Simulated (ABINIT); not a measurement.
A self-consistent single point of KCl (I4mm, 2 atoms in the cell) with ABINIT.

Level of theory: PBE, norm-conserving pseudopotentials (PseudoDojo nc-sr-05 PBE standard) (plane waves; ABINIT 10.0.3).

```
CELL_PARAMETERS angstrom
      0.00000     3.13557     3.13557
      3.13557     0.00000     3.13557
      3.13557     3.13557     0.00000
ATOMIC_POSITIONS crystal
  K  0.00797 0.00797 0.99203
  Cl 0.50000 0.50000 0.50000
```

Reference input (self-consistent single point, DFT, PBE, plane waves, norm-conserving pseudopotentials (PseudoDojo nc-sr-05 PBE standard)): pseudos = [K.upf, Cl.upf]; ecut = 37 Ha; ixc = 11; occopt = 3; tsmear = 0.02 eV; ngkpt = 3 3 3; nshiftk = 1; shiftk = 0 0 0; potentials = PseudoDojo nc-sr-05 PBE standard; nband = 13; kptopt = 1; nstep = 80. This run's input differs from it in these lines:

```diff
@@ -25,3 +25,3 @@
 nstep 80
-toldfe 1.0e-09
+toldfe 3.7e-06
 prtwf 0
```

The program printed (abridged):

```
--- !BeginCycle
solver: {iscf: 7, nstep: 80, nline: 4, wfoptalg: 0, }
tolerances: {toldfe: 3.70E-06, }
...

     iter   Etot(hartree)      deltaE(h)  residm     vres2
 ETOT  1  -46.569254454255    -4.657E+01 2.776E-02 1.946E+02
 ETOT  2  -46.596219861391    -2.697E-02 4.735E-03 1.754E+01
 ETOT  3  -46.598075036975    -1.855E-03 3.563E-03 1.338E+00
 ETOT  4  -46.598115523297    -4.049E-05 2.517E-03 7.946E-02
 ETOT  5  -46.598116649840    -1.127E-06 2.738E-03 1.212E-03
 ETOT  6  -46.598116680180    -3.034E-08 1.876E-03 2.174E-05
 At SCF step    6, etot is converged :
  for the second time, diff in etot=  3.034E-08 < toldfe=  3.700E-06

 Cartesian components of stress tensor (hartree/bohr^3)
  sigma(1 1)= -3.31936409E-05  sigma(3 2)=  0.00000000E+00
  sigma(2 2)= -3.31936409E-05  sigma(3 1)=  0.00000000E+00
  sigma(3 3)= -3.55318026E-05  sigma(2 1)=  0.00000000E+00

 ----iterations are completed or convergence reached----

 reduced coordinates (array xred) for    2 atoms
       0.007972999961      0.007972999961      0.992026995674
       0.499999997818      0.499999997818      0.499999997818
 cartesian forces (eV/Angstrom) at end:
    1      0.00000000000000     0.00000000000000    -0.07376007380792
    2     -0.00000000000000    -0.00000000000000     0.07376007380792
 frms,max,avg= 4.2585398E-02 7.3760074E-02   0.000E+00  0.000E+00  1.369E-04 e/A
   [... lines left out ...]
 Fermi (or HOMO) energy (eV) =   1.51900   Average Vxc (eV)=  -7.68003
   [... lines left out ...]
total_energy        : -4.65981166801797E+01
total_energy_eV     : -1.26799924013744E+03
band_energy         : -5.43258343940853E+00
...

-Cartesian components of stress tensor (GPa)         [Pressure=  9.9952E-01 GPa]
- sigma(1 1)= -9.76590467E-01  sigma(3 2)=  0.00000000E+00
- sigma(2 2)= -9.76590467E-01  sigma(3 1)=  0.00000000E+00
- sigma(3 3)= -1.04538155E+00  sigma(2 1)=  0.00000000E+00

 Calculation completed.
```

The run converged in 6 iterations. Against the reference run the free energy is nearly the same (within 1 meV/atom), the pressure hardly changes (0.99 to 1.00 GPa), the largest force goes from 0.070 to 0.074 eV/Å and the gap on the mesh stays at 5.224 eV.

The starting cell has typed, rounded lattice constants, without a prior relaxation at this level. Its lattice was rescaled by up to half a per cent. One atom was moved a little off its site on purpose.
